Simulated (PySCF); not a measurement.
Gas-phase reaction: 6 WOF₄ ⇌ 4 WF₆ + W₂O₆

Computed with PySCF and rigid-rotor harmonic-oscillator thermochemistry at 1 bar. † marks an energy on the PBE0/def2-TZVP geometry and frequencies; other levels use their own. MP2 freezes the core. All species are closed-shell singlets. B3LYP is the form with VWN-RPA correlation. W: scalar-relativistic def2 core potential, no spin-orbit coupling. W₂O₆: computed as isolated molecules; such fragments, hydroxides, amides, oligomers or adducts are transient or little studied in the gas. MP2 isn't extrapolated to the basis-set limit.

```
level               ΔH°(298 K), kJ
------------------  --------------
B3LYP/def2-TZVP†               292
HF/def2-TZVP†                  340
MP2/def2-SVP†                  409
MP2/def2-TZVPP†                373
PBE/def2-SVP            (withheld)
PBE/def2-TZVP†          (withheld)
PBE0/def2-TZVP          (withheld)
r2SCAN/def2-TZVP†       (withheld)
ωB97M-V/def2-TZVP†             263
```

Task: Fill in the missing entries.

Result: 
- PBE/def2-SVP, ΔH°(298 K), kJ: 273
- PBE/def2-TZVP†, ΔH°(298 K), kJ: 259
- PBE0/def2-TZVP, ΔH°(298 K), kJ: 276
- r2SCAN/def2-TZVP†, ΔH°(298 K), kJ: 232
